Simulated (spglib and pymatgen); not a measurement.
Space group R3m, hexagonal axes (No. 160); a = 6.980 Å, b = 6.980 Å, c = 16.833 Å, α = 90.00°, β = 90.00°, γ = 120.00°

| atom | site | symmetry | x | y | z |
|---|---|---|---|---|---|
| Al | 3a | 3m | 0.0000 | 0.0000 | 0.9976 |
| Mo | 9b | .m | 0.0574 | 0.5287 | 0.1294 |
| Mo | 3a | 3m | 0.0000 | 0.0000 | 0.5951 |
| S | 3a | 3m | 0.0000 | 0.0000 | 0.3648 |
| S | 9b | .m | 0.1536 | 0.3073 | 0.2061 |
| S | 9b | .m | 0.3601 | 0.1800 | 0.0400 |
| S | 3a | 3m | 0.0000 | 0.0000 | 0.8616 |

**Question.** Compute the powder pattern for Cu Kα radiation (λ = 1.54184 Å).

**Answer.** Simulated powder pattern, Cu Kα, λ = 1.54184 Å (kinematic, ideal powder, no thermal factors, no anomalous dispersion; the 30 strongest lines at most, above 1 %, up to 2θ = 90°):

```csv
2θ (°),d (Å),I/Imax (%),hkl
15.58,5.689,100,(1 0 -1 1)
15.79,5.611,35,(0003)
18.07,4.910,22,(0 1 -1 2)
30.04,2.975,17,(0 2 -2 1)
30.16,2.963,32,(1 1 -2 3)
30.39,2.941,15,(0 1 -1 5)
36.61,2.455,98,(0 2 -2 4)
39.82,2.264,21,(2 1 -3 1)
40.09,2.249,12,(2 0 -2 5)
40.37,2.234,9.1,(1 0 -1 7)
44.99,2.015,11,(3 0 -3 0)
45.16,2.008,23,(2 1 -3 4)
45.66,1.987,10,(0 1 -1 8)
47.98,1.896,25,(3 0 -3 3)+(0 3 -3 3)
48.13,1.890,22,(1 2 -3 5)
48.37,1.882,13,(0 2 -2 7)
48.69,1.870,5.3,(0009)
52.44,1.745,33,(2 2 -4 0)
53.03,1.727,30,(2 0 -2 8)
65.65,1.422,11,(4 0 -4 4)
67.81,1.382,8.0,(3 2 -5 1)
73.80,1.284,5.7,(1 4 -5 3)+(4 1 -5 3)
77.82,1.227,5.6,(0 4 -4 8)
79.85,1.201,6.9,(3 2 -5 7)
83.13,1.162,5.8,(0 5 -5 4)
83.49,1.158,11,(2 3 -5 8)
84.08,1.151,7.5,(0 3 -3 12)+(3 0 -3 12)
85.31,1.138,4.7,(5 0 -5 5)
88.74,1.102,5.8,(2 4 -6 4)
89.68,1.093,4.9,(2 2 -4 12)
```

Coordinates from mp-554868 of the Materials Project (computed, not measured). Worked out with spglib and pymatgen to 0.01 Å.
